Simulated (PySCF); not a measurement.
C₃H₈ClFSi, SMILES C[Si@H](F)CCCl.

Geometry: ωB97X-D3(BJ)/def2-SVP. The structure was generated by enumeration; whether it is a known compound was not checked. Other conformers were not sampled.

These are TDDFT-M06-2X/def2-SVPD (PySCF) values and carry that method's errors.

Vertical excitations. Isolated molecule, no solvent.

Computed lowest excited states:
```csv
state,energy (eV),λ (nm),f,main pairs
S1,7.26,171,0.001,"HOMO→LUMO+1 24 %, HOMO→LUMO+3 14 %, HOMO→LUMO+2 13 %, HOMO→LUMO 6 %"
S2,7.38,168,0.001,"HOMO−1→LUMO+1 27 %, HOMO−1→LUMO+2 15 %, HOMO−1→LUMO+3 14 %, HOMO−1→LUMO 6 %"
S3,8.00,155,0.017,"HOMO→LUMO 50 %, HOMO→LUMO+3 16 %"
S4,8.22,151,0.007,"HOMO→LUMO+2 33 %, HOMO→LUMO+3 19 %, HOMO→LUMO 11 %, HOMO−2→LUMO+3 11 %"
S5,8.32,149,0.045,"HOMO−1→LUMO 48 %, HOMO−1→LUMO+2 25 %"
S6,8.41,147,0.012,"HOMO−3→LUMO+3 26 %, HOMO−2→LUMO+3 15 %, HOMO−3→LUMO+1 8 %, HOMO−2→LUMO+1 8 %"
S7,8.44,147,0.005,"HOMO−2→LUMO 30 %, HOMO→LUMO+1 18 %, HOMO−1→LUMO+2 11 %, HOMO−3→LUMO+3 8 %"
S8,8.56,145,0.008,"HOMO−2→LUMO+1 28 %, HOMO−2→LUMO 14 %, HOMO−2→LUMO+3 11 %, HOMO→LUMO+1 9 %"
S9,8.77,141,0.088,"HOMO−3→LUMO+1 27 %, HOMO−3→LUMO 25 %, HOMO→LUMO+1 9 %, HOMO→LUMO 8 %"
S10,8.92,139,0.012,"HOMO−1→LUMO+3 46 %, HOMO−1→LUMO+2 18 %, HOMO−1→LUMO 7 %"
T1,6.74,184,0,"HOMO→LUMO+1 20 %, HOMO→LUMO+3 13 %, HOMO→LUMO+2 12 %, HOMO−1→LUMO+1 6 %"
T2,6.81,182,0,"HOMO−1→LUMO+1 21 %, HOMO−1→LUMO+3 16 %, HOMO−1→LUMO+2 13 %"
T3,7.80,159,0,"HOMO→LUMO 29 %, HOMO→LUMO+3 22 %, HOMO→LUMO+1 9 %, HOMO−2→LUMO+3 6 %"
T4,8.02,155,0,"HOMO→LUMO+2 30 %, HOMO→LUMO 23 %, HOMO→LUMO+3 13 %, HOMO−3→LUMO+3 13 %"
```
Triplets are in the Tamm–Dancoff approximation, which puts them higher than full response would, so one can lie above its singlet here.
